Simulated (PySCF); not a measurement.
Gas-phase reaction: 5 C3H6 (propylene) → 6 CH3 + 3 C3H4 (allene)

Computed with PySCF (xtb for GFN2) and rigid-rotor harmonic-oscillator thermochemistry at 1 bar. Table values come from the NASA 1993 polynomials. † marks an energy on the PBE0/def2-TZVP geometry and frequencies; other levels use their own. MP2 and CCSD(T) freeze the core. Open shells (unrestricted): CH3 (multiplicity 2); the rest are closed-shell singlets. GFN2 has no spin-polarisation term. MP2 isn't extrapolated to the basis-set limit. CCSD(T) isn't extrapolated to the basis-set limit.

```json
[
 {"level": "table", "ΔH°(298 K), kJ": "1355.6"},
 {"level": "CCSD(T)/def2-SVP†", "ΔH°(298 K), kJ": "…"},
 {"level": "GFN2-xTB", "ΔH°(298 K), kJ": "1750.5"},
 {"level": "M06-2X/def2-TZVP†", "ΔH°(298 K), kJ": "1336.4"},
 {"level": "MP2/def2-SVP†", "ΔH°(298 K), kJ": "…"},
 {"level": "LDA/def2-TZVP†", "ΔH°(298 K), kJ": "…"}
]
```

Question: What belongs in the gaps?

Answer: 
- CCSD(T)/def2-SVP†, ΔH°(298 K), kJ: 1341.2
- MP2/def2-SVP†, ΔH°(298 K), kJ: 1389.4
- LDA/def2-TZVP†, ΔH°(298 K), kJ: 1579.9
